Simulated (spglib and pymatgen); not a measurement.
Space group P-1 (No. 2); a = 5.3785 Å, b = 5.3795 Å, c = 5.4257 Å, α = 91.50°, β = 119.33°, γ = 118.46°

```csv
atom,site,symmetry,x,y,z
La,2i,1,0.0035,0.2523,0.2504
Co,1e,-1,0.5000,0.5000,0.0000
Co,1f,-1,0.5000,0.0000,0.5000
O,2i,1,0.0133,0.7341,0.3172
O,2i,1,0.4143,0.1826,0.1948
O,2i,1,0.4603,0.7089,0.2490
```

Q: Do the factor-group analysis of the Γ-point phonons.

A: Point group -1, 10 atoms in the primitive cell, 30 modes. Γ = 12Ag + 18Au. Acoustic: 3Au. IR active: 15Au. Raman active: 12Ag. Silent: none. (Labels as in phonopy's character tables, standard setting.)

The structure is the DFT-relaxed one (GGA, GGA+U or r2SCAN) of Materials Project entry mp-561922. (spglib and pymatgen; tolerance 0.01 Å.)
